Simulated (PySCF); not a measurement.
Gas-phase reaction: 2 c-Si3H6 + 3 SiO2 → 3 Si2O2 + 3 SiH4

Method: PySCF energies plus ideal-gas RRHO corrections (1 bar). † marks an energy on the PBE0/def2-TZVP geometry and frequencies; other levels use their own. 6-31G* has spherical d functions here. All species are closed-shell singlets. c-Si3H6, Si2O2: computed as isolated molecules; such fragments, hydroxides, amides, oligomers or adducts are transient or little studied in the gas.

BLYP/def2-TZVP† gives ΔH°(298 K) = -770 kJ.

What do PBE/def2-TZVP†, HF/6-31G*, PBE0/def2-TZVP give?

PBE/def2-TZVP†: -681 kJ; HF/6-31G*: -1097 kJ; PBE0/def2-TZVP: -779 kJ. For scale, ΔH°(298 K) is -770 kJ at this level, -944 kJ at ωB97M-V/def2-TZVP†, and runs from -1097 to -178 kJ over the 20 levels computed.
